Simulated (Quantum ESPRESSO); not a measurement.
Field gradients of LuIO from the PAW reconstruction of the field gradient on a scalar-relativistic PBE ground state (a modified build of Quantum ESPRESSO, JTH datasets). The input of pw.x:

```
&CONTROL
  calculation = 'scf'
  prefix = 'x'
  pseudo_dir = './pseudo'
  outdir = './out'
  tprnfor = .true.
/
&SYSTEM
  ibrav = 0
  nat = 6
  ntyp = 3
  ecutwfc = 45
  ecutrho = 180
  occupations = 'fixed'
  nbnd = 42
/
&ELECTRONS
  conv_thr = 1e-11
/
ATOMIC_SPECIES
Lu 174.967 Lu.GGA_PBE-JTH.UPF
I 126.904 I.GGA_PBE-JTH.UPF
O 15.999 O.GGA_PBE-JTH.UPF
CELL_PARAMETERS angstrom
    3.876672900000     0.000000000000     0.000000000000
    0.000000000000     3.876672900000     0.000000000000
    0.000000000000     0.000000000000     9.158599800000
ATOMIC_POSITIONS crystal
Lu     0.000000000000     0.500000000000     0.378320053200
Lu     0.500000000000     0.000000000000     0.621679946800
I      0.500000000000     0.000000000000     0.173974422400
I      0.000000000000     0.500000000000     0.826025577600
O      0.000000000000     0.000000000000     0.500000000000
O      0.500000000000     0.500000000000     0.500000000000
K_POINTS automatic
6 6 3 0 0 0
```
The cell was made here from a computed Materials Project entry: strained by -2 % along the unique axis and by +1 % across it, atoms relaxed (PBE without dispersion, pw.x of Quantum ESPRESSO, symmetry kept). The parent is LuIO in P4/nmm; whether this form has been observed was not checked. Stability against distortions was not tested. The layers lie 3.2 Å apart; this gap hangs on dispersion, and neither it nor the stacking was checked against the measured crystal. The run has no spin polarisation.

Vzz is the sum of three terms, each taken along its main axis: the smooth valence density, the ions (nucleus and frozen core) with the augmentation charges of all other spheres, and the all-electron minus smooth density in the atom's own sphere. The split hangs on the datasets.  Cores are frozen. Against all-electron runs on small test molecules, this scheme's |Vzz| missed by −2 to +6 % on O. Lu, I had no test against all-electron runs. Spin–orbit coupling is left out, a limit on Lu, I.

```json
[
 {"site": "Lu (atoms 1, 2)", "smooth valence density": "0.231", "ions and other spheres": "-0.234", "own sphere": "___", "Vzz (a.u.)": "___"},
 {"site": "I (atoms 3, 4)", "smooth valence density": "-0.128", "ions and other spheres": "0.120", "own sphere": "___", "Vzz (a.u.)": "___"},
 {"site": "O (atoms 5, 6)", "smooth valence density": "0.460", "ions and other spheres": "-0.440", "own sphere": "___", "Vzz (a.u.)": "___"}
]
```

**Question.** Some entries are withheld; supply them.

**Answer.** 
- Lu (atoms 1, 2), own sphere: 1.863
- Lu (atoms 1, 2), Vzz (a.u.): 1.860
- I (atoms 3, 4), own sphere: -0.731
- I (atoms 3, 4), Vzz (a.u.): -0.738
- O (atoms 5, 6), own sphere: 0.084
- O (atoms 5, 6), Vzz (a.u.): 0.104
